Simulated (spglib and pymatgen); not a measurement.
Film: Sr(B2Pt3)2, P-3m1 (No. 164), a = b = 6.1668 Å, c = 5.2729 Å, α = β = 90.00°, γ = 120.00°.

Substrate: AlN, P6₃mc (No. 186), a = b = 3.1286 Å, c = 5.0170 Å, α = β = 90.00°, γ = 120.00°; face (001).

Q: How well do low-index faces of Sr(B2Pt3)2 match AlN (001)? Give a small common cell within about 3 % in length and 1 % in angle.

A: One answer among several that fit: lattice matching after Zur and McGill, cells up to 250 Å², about 3 % in length and 1 % in angle, strain as put on the film; geometry alone, chemistry at the interface ignored.

```json
[
 {"film face": "(001)", "film meshes": "1", "substrate meshes": "4", "area (Å²)": "33.9", "side 1 (Å)": "6.26", "side 2 (Å)": "6.26", "angle (°)": "60.0", "strain 1 (%)": "+1.5", "strain 2 (%)": "+1.5"},
 {"film face": "(100)", "film meshes": "1", "substrate meshes": "4", "area (Å²)": "33.9", "side 1 (Å)": "5.42", "side 2 (Å)": "6.26", "angle (°)": "90.0", "strain 1 (%)": "+2.8", "strain 2 (%)": "+1.5"},
 {"film face": "(110)", "film meshes": "2", "substrate meshes": "14", "area (Å²)": "118.7", "side 1 (Å)": "5.42", "side 2 (Å)": "21.90", "angle (°)": "90.0", "strain 1 (%)": "+2.8", "strain 2 (%)": "+2.5"},
 {"film face": "(012)", "film meshes": "none", "substrate meshes": "–", "area (Å²)": "–", "side 1 (Å)": "–", "side 2 (Å)": "–", "angle (°)": "–", "strain 1 (%)": "–", "strain 2 (%)": "–"}
]
```

AlN: Coordinates from mp-661 of the Materials Project (computed, not measured).

The structure is the DFT-relaxed one (GGA, GGA+U or r2SCAN) of Materials Project entry mp-1218890. By spglib and pymatgen, symprec 0.01 Å.
